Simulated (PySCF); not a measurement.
Gas-phase reaction: 2 borazine + 3 H2 ⇌ 3 B2H6 + 3 N2

Energies from PySCF, thermal terms from the rigid-rotor harmonic-oscillator model, ideal gas at 1 bar. † marks an energy on the PBE0/def2-TZVP geometry and frequencies; other levels use their own. MP2 freezes the core. 6-31G* has spherical d functions here. All species are closed-shell singlets. B3LYP is the form with VWN-RPA correlation. MP2 isn't extrapolated to the basis-set limit; its ΔH°(298 K) is 1118.7 kJ in def2-SVP and 1101.9 kJ in def2-TZVPP. The harmonic model lacks anharmonicity and excited electronic states, which grow with temperature; levels with a mode under 35 cm⁻¹ are left out.

ΔH° and ΔS° at 298 K: B3LYP/def2-TZVP† 1112 kJ, 306 J/K; HF/6-31G* 1071 kJ, 305 J/K; M06-2X/def2-TZVP† 1167 kJ, 306 J/K; MP2/def2-SVP† 1119 kJ, 306 J/K; r2SCAN/def2-TZVP† 1156 kJ, 306 J/K.

Question: With the heat capacities included, give log10 K (1 bar) at 500, 1000, 1400, 2000, 2500 K from B3LYP/def2-TZVP†, HF/6-31G*, M06-2X/def2-TZVP†, MP2/def2-SVP†, r2SCAN/def2-TZVP†.

Answer: 
```
T (K)  B3LYP/def2-TZVP†  HF/6-31G*  M06-2X/def2-TZVP†  MP2/def2-SVP†  r2SCAN/def2-TZVP†
-----  ----------------  ---------  -----------------  -------------  -----------------
500              -100.4      -96.2             -106.1         -101.1             -105.0
1000              -43.0      -41.0              -45.8          -43.3              -45.3
1400              -26.7      -25.4              -28.8          -27.0              -28.4
2000              -14.6      -13.8              -16.1          -14.8              -15.8
2500               -9.0       -8.4              -10.2           -9.1               -9.9
```
